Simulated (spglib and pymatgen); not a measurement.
# YSnPd in Pnma

Space group Pnma (No. 62); a = 7.2234 Å, b = 4.6159 Å, c = 7.9528 Å, α = 90.00°, β = 90.00°, γ = 90.00°

```csv
atom,site,symmetry,x,y,z
Y,4c,.m.,0.4920,0.2500,0.2936
Sn,4c,.m.,0.1949,0.7500,0.4122
Pd,4c,.m.,0.2037,0.2500,0.5836
```

In the conventional cell, repeated periodically, the Pd atom at (0.2037, 0.2500, 0.5836) of the first cell is replaced by Sc; no atom relaxes.

### Question
Give the symmetry of the changed crystal and its independent sites.

### Answer
Monoclinic, point group m (order 2, from 8), Pearson symbol mP12. Geometry alone; nothing is said of energy. Sites in one of the equivalent settings:

Space group Pm (No. 6); a = 7.2234 Å, b = 4.6159 Å, c = 7.9528 Å, α = β = γ = 90.00°

```tsv
atom	site	symmetry	x	y	z
Y	1a	m	0.9920	0.0000	0.2064
Y	1b	m	0.0080	0.5000	0.7936
Y	1b	m	0.5080	0.5000	0.7064
Y	1a	m	0.4920	0.0000	0.2936
Sn	1a	m	0.3051	0.0000	0.9122
Sn	1b	m	0.6949	0.5000	0.0878
Sn	1b	m	0.1949	0.5000	0.4122
Sn	1a	m	0.8051	0.0000	0.5878
Sc	1a	m	0.2037	0.0000	0.5836
Pd	1b	m	0.7963	0.5000	0.4164
Pd	1b	m	0.2963	0.5000	0.0836
Pd	1a	m	0.7037	0.0000	0.9164
```

Coordinates from mp-1095628 of the Materials Project (computed, not measured). Worked out with spglib and pymatgen to 0.01 Å.
